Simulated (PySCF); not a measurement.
Gas-phase reaction: 3 BF + 2 (HBO2)3 + 3 O ⇌ 3 BF(OH)2 + 3 B2O3

Method: PySCF energies plus ideal-gas RRHO corrections (1 bar). † marks an energy on the PBE0/def2-TZVP geometry and frequencies; other levels use their own. MP2 and CCSD(T) freeze the core. Open shells (unrestricted): O (multiplicity 3); the rest are closed-shell singlets. Spin-orbit splitting is ignored; it lowers the true energy and changes the entropy of O. B3LYP is the form with VWN-RPA correlation. BF(OH)2: computed as isolated molecules; such fragments, hydroxides, amides, oligomers or adducts are transient or little studied in the gas. MP2 isn't extrapolated to the basis-set limit. CCSD(T) isn't extrapolated to the basis-set limit. Warning, point group unlike the PBE0 one: B2O3 (PBE/def2-SVP).

| level | ΔH°(298 K), kJ |
|---|---|
| B3LYP/def2-TZVP† | -1641 |
| BLYP/def2-TZVP† | (withheld) |
| CCSD(T)/def2-SVP† | (withheld) |
| HF/def2-TZVP† | -838 |
| M06-2X/def2-TZVP† | (withheld) |
| MP2/def2-SVP† | -1699 |
| PBE/def2-SVP | (withheld) |
| PBE0/def2-SVP† | -1596 |
| r2SCAN/def2-TZVP† | -1620 |
| LDA/def2-TZVP† | -1938 |
| ωB97X-V/def2-TZVP† | -1538 |

Problem. Fill in the missing entries.

Solution. 
- BLYP/def2-TZVP†, ΔH°(298 K), kJ: -1762
- CCSD(T)/def2-SVP†, ΔH°(298 K), kJ: -1498
- M06-2X/def2-TZVP†, ΔH°(298 K), kJ: -1565
- PBE/def2-SVP, ΔH°(298 K), kJ: -1769
